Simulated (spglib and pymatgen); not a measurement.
Simulated powder pattern, Cu Kα, λ = 1.54184 Å (kinematic, ideal powder, no thermal factors, no anomalous dispersion; the 14 strongest lines at most, above 1 %, up to 2θ = 90°):

```json
[
 {"2θ (°)": "20.33", "I/Imax (%)": "52"},
 {"2θ (°)": "22.70", "I/Imax (%)": "86"},
 {"2θ (°)": "23.98", "I/Imax (%)": "31"},
 {"2θ (°)": "25.86", "I/Imax (%)": "100"},
 {"2θ (°)": "31.64", "I/Imax (%)": "29"},
 {"2θ (°)": "34.54", "I/Imax (%)": "19"},
 {"2θ (°)": "37.06", "I/Imax (%)": "8.7"},
 {"2θ (°)": "38.83", "I/Imax (%)": "9.5"},
 {"2θ (°)": "39.01", "I/Imax (%)": "10"},
 {"2θ (°)": "43.46", "I/Imax (%)": "12"},
 {"2θ (°)": "49.61", "I/Imax (%)": "19"},
 {"2θ (°)": "54.56", "I/Imax (%)": "9.1"},
 {"2θ (°)": "57.02", "I/Imax (%)": "7.9"},
 {"2θ (°)": "59.78", "I/Imax (%)": "9.0"}
]
```

Which structure gives this pattern?
A. CuClF10, P2₁/c (No. 14), a = 7.5303 Å, b = 8.7369 Å, c = 4.8686 Å, α = γ = 90.00°, β = 99.79°
B. CaCuF5, P2₁/c (No. 14), a = 5.3931 Å, b = 10.0302 Å, c = 7.4239 Å, α = γ = 90.00°, β = 109.71°
C. LiCu2F6, P4₂/mnm (No. 136), a = b = 4.5968 Å, c = 8.8728 Å, α = β = γ = 90.00°
D. Eu7(ClF6)2, P-6 (No. 174), a = b = 9.9768 Å, c = 3.8901 Å, α = β = 90.00°, γ = 120.00°

A, CuClF10, P2₁/c (No. 14), a = 7.5303 Å, b = 8.7369 Å, c = 4.8686 Å, α = γ = 90.00°, β = 99.79°

Other candidates: Eu7(ClF6)2, DFT-relaxed, Materials Project mp-1190780; LiCu2F6, DFT-relaxed, Materials Project mp-758265; CaCuF5, DFT-relaxed, Materials Project mp-1337320.

Structure: Materials Project mp-557055, relaxed with DFT. Worked out with spglib and pymatgen to 0.01 Å.
